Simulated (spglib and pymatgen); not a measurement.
## CaSn₂Ir: one structure

Consider the following.

```yaml
crystal:
  lattice:
    - [2.17076, -5.42095, 0.00000]
    - [2.17076, 5.42095, 0.00000]
    - [0.00000, 0.00000, 7.59995]
  atoms:
    - { symbol: Ca, position: [0.93205, 0.06795, 0.75000] }
    - { symbol: Ca, position: [0.06795, 0.93205, 0.25000] }
    - { symbol: Sn, position: [0.64560, 0.35440, 0.95285] }
    - { symbol: Sn, position: [0.35440, 0.64560, 0.04715] }
    - { symbol: Sn, position: [0.35440, 0.64560, 0.45285] }
    - { symbol: Sn, position: [0.64560, 0.35440, 0.54715] }
    - { symbol: Ir, position: [0.21119, 0.78881, 0.75000] }
    - { symbol: Ir, position: [0.78881, 0.21119, 0.25000] }
```

Q: Find the space group, the conventional cell and the occupied Wyckoff positions.

A: Orthorhombic, point group mmm, Pearson symbol oS16; the primitive cell holds 8 atoms. Sites, in one of the equivalent choices of origin:

Space group Cmcm (No. 63); a = 4.342 Å, b = 10.842 Å, c = 7.600 Å, α = 90.00°, β = 90.00°, γ = 90.00°

```tsv
atom	site	symmetry	x	y	z
Ca	4c	m2m	0.0000	0.0679	0.2500
Sn	8f	m..	0.0000	0.3544	0.0472
Ir	4c	m2m	0.0000	0.2112	0.7500
```

Structure: Materials Project mp-11957, relaxed with DFT. (spglib and pymatgen; tolerance 0.01 Å.)
